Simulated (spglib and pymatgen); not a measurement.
Gd₃Al in Pm-3m

```cif
data_AlGd3
_chemical_formula_sum 'Gd3 Al1'
_space_group_name_H-M_alt 'Pm-3m'
_space_group_IT_number 221
_space_group_name_Hall '-P 4 2 3'
_cell_length_a 4.80771
_cell_length_b 4.80771
_cell_length_c 4.80771
_cell_angle_alpha 90.000
_cell_angle_beta 90.000
_cell_angle_gamma 90.000
loop_
_atom_site_label
_atom_site_type_symbol
_atom_site_symmetry_multiplicity
_atom_site_Wyckoff_symbol
_atom_site_fract_x
_atom_site_fract_y
_atom_site_fract_z
_atom_site_occupancy
Gd1 Gd 3 c 0.00000 0.50000 0.50000 1
Al1 Al 1 a 0.00000 0.00000 0.00000 1
```

**Question.** What layers does a cut along (111) meet, and what is the surface unit cell?

**Answer.** Surface mesh 6.799 Å × 6.799 Å, angle 120.0°, area 40.03 Å². The stacking repeats (up to a lateral shift) every 2.776 Å. Layers (atoms within 0.1 Å grouped), per mesh:

```
layer  height (Å)   atoms  gap to next (Å)
-----  ----------  ------  ---------------
1            0.00  Gd3 Al             2.78
```

Coordinates from mp-1184417 of the Materials Project (computed, not measured). By spglib and pymatgen, symprec 0.01 Å.
